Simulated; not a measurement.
Some atoms of an NVE trajectory of Ge (diamond structure), cell Ge64, started from the crystal, held near 10 GPa, above the pressure where another phase becomes the stable one in the real material [in the run: it stayed crystalline; mean temperature 291 K (target 300 K); density 5.72 g/cm³, volume -7 % from the start crystal's]; time step 3.0 fs, velocity Verlet. These are PBE (plane waves, PAW) values and carry that method's errors. On the run's last frame a denser k-mesh moved the forces by 0.058 eV/Å rms, the static pressure by -0.15 GPa and the free energy by -140 meV/atom, which is about how far such values are converged.

| atom | mass (u) | x y z (Å) | v (Å/fs) | F (eV/Å) |
|---|---|---|---|---|
| Ge10 | 72.630 | 1.49499 4.16087 7.04367 | -0.002498 0.000553 -0.001151 | 0.3563 -0.1103 -1.1273 |
| Ge15 | 72.630 | 2.83700 2.75444 8.38102 | -0.000388 -0.003871 -0.001065 | 0.6031 -0.0713 -0.1951 |
| Ge24 | 72.630 | 4.16348 6.86788 1.35440 | 0.002644 0.001732 0.003891 | 0.4198 -0.1138 0.8935 |
| Ge31 | 72.630 | 2.76014 8.40496 8.21433 | 0.002919 -0.000177 0.001547 | 1.0028 -0.7974 0.3834 |
| Ge39 | 72.630 | 8.41622 2.68413 2.84033 | 0.002707 0.000176 0.003281 | 0.5772 0.5552 0.1476 |
| Ge64 | 72.630 | 9.73670 6.90089 6.91696 | 0.000869 -0.001157 -0.000806 | -0.2557 -0.2107 0.6851 |

Question: Give their positions one step later.

Answer: x' = x + vΔt + FΔt²/(2m), with 1 eV/(Å·u) = 0.0096485 Å/fs².
```tsv
atom	x' y' z' (Å)
Ge10	1.48771 4.16246 7.03954
Ge15	2.83619 2.74279 8.37770
Ge24	4.17167 6.87301 1.36661
Ge31	2.76949 8.40395 8.21920
Ge39	8.42469 2.68499 2.85026
Ge64	9.73916 6.89729 6.91495
```
